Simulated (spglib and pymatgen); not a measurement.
```yaml
crystal:
  lattice:
    - [6.60888, -1.67788, 0.00000]
    - [6.60888, 1.67788, 0.00000]
    - [-2.75247, 0.00000, 5.53977]
  atoms:
    - { symbol: V, position: [0.25500, 0.25500, 0.31540] }
    - { symbol: V, position: [0.74500, 0.74500, 0.68460] }
    - { symbol: Fe, position: [0.00000, 0.00000, 0.00000] }
    - { symbol: Se, position: [0.10498, 0.10498, 0.44318] }
    - { symbol: Se, position: [0.89502, 0.89502, 0.55682] }
    - { symbol: Se, position: [0.36041, 0.36041, 0.02504] }
    - { symbol: Se, position: [0.63959, 0.63959, 0.97496] }
```

Q: Give the reciprocal lattice vectors (with 2π) and the volume of the Brillouin zone.

A: rows in 1/Å:
```
 0.4754  -1.8724   0.2362
 0.4754   1.8724   0.2362
 0.0000   0.0000   1.1342
```

Zone volume 2.019 Å⁻³.

Q: How many irreducible k-points remain of a Γ-centred 14×14×8 mesh, with time reversal?

A: 429 of 1568.

Structure: Materials Project mp-1025182, relaxed with DFT. Worked out with spglib and pymatgen to 0.01 Å.
